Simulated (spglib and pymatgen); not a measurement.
```cif
data_Cl48W24
_chemical_formula_sum 'W24 Cl48'
_space_group_name_H-M_alt 'Cmce'
_space_group_IT_number 64
_space_group_name_Hall '-C 2ac 2'
_cell_length_a 14.71588
_cell_length_b 11.44938
_cell_length_c 11.42848
_cell_angle_alpha 90.000
_cell_angle_beta 90.000
_cell_angle_gamma 90.000
loop_
_space_group_symop_operation_xyz
  'x, y, z'
  '-x, -y, -z'
  '-x+1/2, -y, z+1/2'
  'x+1/2, y, -z+1/2'
  'x, -y, -z'
  '-x, y, z'
  '-x+1/2, y, -z+1/2'
  'x+1/2, -y, z+1/2'
  'x+1/2, y+1/2, z'
  '-x+1/2, -y+1/2, -z'
  '-x, -y+1/2, z+1/2'
  'x, y+1/2, -z+1/2'
  'x+1/2, -y+1/2, -z'
  '-x+1/2, y+1/2, z'
  '-x, y+1/2, -z+1/2'
  'x, -y+1/2, z+1/2'
loop_
_atom_site_label
_atom_site_type_symbol
_atom_site_symmetry_multiplicity
_atom_site_Wyckoff_symbol
_atom_site_fract_x
_atom_site_fract_y
_atom_site_fract_z
_atom_site_occupancy
W1 W 8 d 0.12556 0.00000 0.00000 1
W2 W 8 f 0.00000 0.43167 0.35406 1
W3 W 8 f 0.00000 0.14567 0.06843 1
Cl1 Cl 8 d 0.28776 0.00000 0.00000 1
Cl2 Cl 16 g 0.11957 0.07507 0.20708 1
Cl3 Cl 8 f 0.00000 0.35037 0.14927 1
Cl4 Cl 16 g 0.38030 0.29330 0.07510 1
```

Task: List the strongest reflections for neutron radiation (λ = 1.5401 Å).

Result: Simulated powder pattern, neutron, λ = 1.5401 Å (kinematic, ideal powder, no thermal factors, coherent scattering alone; the 30 strongest lines at most, above 1 %, up to 2θ = 90°):

| 2θ (°) | d (Å) | I/Imax (%) | hkl |
|---|---|---|---|
| 12.01 | 7.358 | 49 | (200) |
| 12.47 | 7.088 | 100 | (111) |
| 25.13 | 3.540 | 58 | (312) |
| 28.10 | 3.171 | 43 | (023) |
| 28.74 | 3.102 | 43 | (132) |
| 29.88 | 2.987 | 65 | (421) |
| 32.20 | 2.777 | 50 | (041) |
| 32.33 | 2.766 | 50 | (511) |
| 32.84 | 2.724 | 51 | (114) |
| 32.87 | 2.721 | 57 | (422) |
| 33.56 | 2.668 | 33 | (240) |
| 35.02 | 2.559 | 42 | (042) |
| 35.06 | 2.556 | 42 | (024) |
| 35.14 | 2.551 | 39 | (512) |
| 37.39 | 2.402 | 52 | (423) |
| 40.66 | 2.216 | 68 | (441) |
| 44.48 | 2.035 | 36 | (711) |
| 44.87 | 2.018 | 39 | (514) |
| 45.58 | 1.988 | 34 | (533) |
| 49.50 | 1.839 | 63 | (800) |
| 50.36 | 1.810 | 37 | (062) |
| 50.44 | 1.807 | 36 | (026) |
| 51.11 | 1.785 | 45 | (551) |
| 51.17 | 1.783 | 44 | (515) |
| 57.28 | 1.607 | 41 | (445)+(117) |
| 60.29 | 1.533 | 49 | (841)+(715) |
| 78.07 | 1.223 | 43 | (773) |
| 78.15 | 1.222 | 43 | (737) |
| 86.42 | 1.125 | 51 | (377) |
| 88.16 | 1.107 | 36 | (449)+(828) |

The structure is the DFT-relaxed one (GGA, GGA+U or r2SCAN) of Materials Project entry mp-1207828. Analysis: spglib and pymatgen, 0.01 Å.
